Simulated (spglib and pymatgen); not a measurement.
Space group Ibam (No. 72); a = 10.222 Å, b = 11.953 Å, c = 6.110 Å, α = β = γ = 90.00°

```
atom  site  symmetry       x       y       z
----  ----  --------  ------  ------  ------
Pr      8j       ..m  0.2711  0.1320  0.0000
Ge      4b       222  0.0000  0.5000  0.2500
Ge      8g       .2.  0.0000  0.2259  0.2500
Ge      8j       ..m  0.3417  0.3992  0.0000
Ir      4a       222  0.0000  0.0000  0.2500
Ir      8j       ..m  0.1100  0.3592  0.0000
```

Describe the stacking of atomic layers parallel to (011) and the surface mesh of an ideal cut.

Surface mesh 8.437 Å × 8.437 Å, angle 105.4°, area 68.61 Å². The stacking repeats (up to a lateral shift) every 5.441 Å. Layers (atoms within 0.1 Å grouped), per mesh:

| layer | height (Å) | atoms | gap to next (Å) |
|---|---|---|---|
| 1 | 0.00 | Ge Ir | 0.62 |
| 2 | 0.62 | Ir Pr | 0.19 |
| 3 | 0.81 | Ge | 0.42 |
| 4 | 1.23 | Ge | 0.26 |
| 5 | 1.49 | Ge | 0.42 |
| 6 | 1.91 | Ge | 0.19 |
| 7 | 2.10 | Pr Ir | 0.62 |
| 8 | 2.72 | Ge Ir | 0.62 |
| 9 | 3.34 | Ir Pr | 0.19 |
| 10 | 3.53 | Ge | 0.42 |
| 11 | 3.95 | Ge | 0.26 |
| 12 | 4.21 | Ge | 0.42 |
| 13 | 4.63 | Ge | 0.19 |
| 14 | 4.82 | Pr Ir | 0.62 |

Coordinates from mp-1188518 of the Materials Project (computed, not measured). Analysis: spglib and pymatgen, 0.01 Å.
